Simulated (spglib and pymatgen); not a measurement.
```yaml
crystal:
  lattice:
    - [5.96640, 0.00000, 0.00000]
    - [-2.98320, 5.16705, 0.00000]
    - [0.00000, 0.00000, 3.54476]
  atoms:
    - { symbol: Ni, position: [0.74179, 0.74179, 0.00000] }
    - { symbol: Ni, position: [0.00000, 0.25821, 0.00000] }
    - { symbol: Ni, position: [0.25821, 0.00000, 0.00000] }
    - { symbol: P, position: [0.66667, 0.33333, 0.00000] }
    - { symbol: P, position: [0.33333, 0.66667, 0.00000] }
    - { symbol: P, position: [0.00000, 0.00000, 0.50000] }
    - { symbol: Rh, position: [0.39305, 0.39305, 0.50000] }
    - { symbol: Rh, position: [0.00000, 0.60695, 0.50000] }
    - { symbol: Rh, position: [0.60695, 0.00000, 0.50000] }
```

### Question
Compute the reciprocal basis b1, b2, b3 (a_i·b_j = 2π δ_ij).

### Answer
rows in 1/Å:
```
1.0531  0.6080  0.0000
0.0000  1.2160  0.0000
0.0000  0.0000  1.7725
```

Zone volume 2.270 Å⁻³.

### Question
How many irreducible k-points remain of a Γ-centred 6×6×6 mesh, with time reversal?

### Answer
28 of 216.

Structure: Materials Project mp-1079265, relaxed with DFT. By spglib and pymatgen, symprec 0.01 Å.
